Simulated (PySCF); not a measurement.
Gas-phase reaction: 3 (CH₃)₃SiCl ⇌ 2 H₃SiCCH + SiHCl₃ + 3 CH₄ + 2 CH₃

Computed with PySCF (xtb for GFN2) and rigid-rotor harmonic-oscillator thermochemistry at 1 bar. † marks an energy on the PBE0/def2-TZVP geometry and frequencies; other levels use their own. MP2 and CCSD(T) freeze the core. Open shells (unrestricted): CH₃ (multiplicity 2); the rest are closed-shell singlets. GFN2 has no spin-polarisation term. MP2 isn't extrapolated to the basis-set limit; its ΔH°(298 K) is 1064.1 kJ in def2-SVP and 1107.7 kJ in def2-TZVPP. CCSD(T) isn't extrapolated to the basis-set limit. The harmonic model lacks anharmonicity and excited electronic states, which grow with temperature; levels with a mode under 35 cm⁻¹ are left out. Internal rotation in (CH₃)₃SiCl is treated as a harmonic vibration of one conformer, which makes the entropy rough.

```json
[
 {"level": "CCSD(T)/def2-SVP†", "ΔE electronic, kJ": "1108", "ΔH°(298 K), kJ": "1018", "ΔS°(298 K), J/K": "711", "ΔG°(2000 K), kJ": "-328"},
 {"level": "GFN2-xTB", "ΔE electronic, kJ": "938", "ΔH°(298 K), kJ": "834", "ΔS°(298 K), J/K": "679", "ΔG°(2000 K), kJ": "-477"},
 {"level": "MP2/def2-TZVPP†", "ΔE electronic, kJ": "1198", "ΔH°(298 K), kJ": "1108", "ΔS°(298 K), J/K": "711", "ΔG°(2000 K), kJ": "-239"},
 {"level": "PBE/def2-TZVP†", "ΔE electronic, kJ": "1177", "ΔH°(298 K), kJ": "1087", "ΔS°(298 K), J/K": "711", "ΔG°(2000 K), kJ": "-260"},
 {"level": "PBE0/def2-SVP†", "ΔE electronic, kJ": "1258", "ΔH°(298 K), kJ": "1168", "ΔS°(298 K), J/K": "711", "ΔG°(2000 K), kJ": "-179"},
 {"level": "PBE0/def2-TZVP", "ΔE electronic, kJ": "1219", "ΔH°(298 K), kJ": "1129", "ΔS°(298 K), J/K": "711", "ΔG°(2000 K), kJ": "-218"},
 {"level": "LDA/def2-TZVP†", "ΔE electronic, kJ": "1427", "ΔH°(298 K), kJ": "1337", "ΔS°(298 K), J/K": "711", "ΔG°(2000 K), kJ": "-10"},
 {"level": "ωB97M-V/def2-TZVP†", "ΔE electronic, kJ": "1215", "ΔH°(298 K), kJ": "1125", "ΔS°(298 K), J/K": "711", "ΔG°(2000 K), kJ": "-222"}
]
```
ΔH° is lowest at GFN2-xTB and highest at LDA/def2-TZVP†. No reference value is set beside these.
